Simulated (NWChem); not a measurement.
System: C4H5FO; SMILES C=C(F)CC=O

```xyz
11

C     -1.0838    -1.8153     0.3199
C     -0.1146    -0.9994    -0.0820
F      1.1709    -1.3499     0.0699
C     -0.2471     0.3510    -0.6992
C      0.3373     1.4565     0.1583
O     -0.1548     2.5446     0.2641
H     -2.1276    -1.5240     0.2056
H     -0.8444    -2.7837     0.7619
H     -1.2920     0.5957    -0.9305
H      0.3244     0.3571    -1.6471
H      1.2889     1.1908     0.6854
```
Atoms are numbered in this order, from 1.

Program: NWChem. Pople sets run with spherical d functions. The geometry was optimised at PBE0/def2-SVP. Level M06-L/6-31G*: energy and gradient on several grids; changes count from the extra-fine grid, which is no exact limit either.

Task: Which is the coarsest grid (xcoarse; fine; xfine; coarse; medium) from which on the energy stays within 50 μHa and each gradient component within 100 μHa/bohr of xfine?

Result: fine.
| grid | size of the energy change (μHa) | largest change of a gradient component (μHa/bohr) | time, medium = 1 (rough) |
|---|---|---|---|
| xcoarse | 500 | 5000 | about 1 |
| coarse | 2000 | 1000 | about 1 |
| medium | 30 | 300 | about 1 |
| fine | < 10 | 50 | about 1 |
| xfine | < 10 | < 30 | 3 |
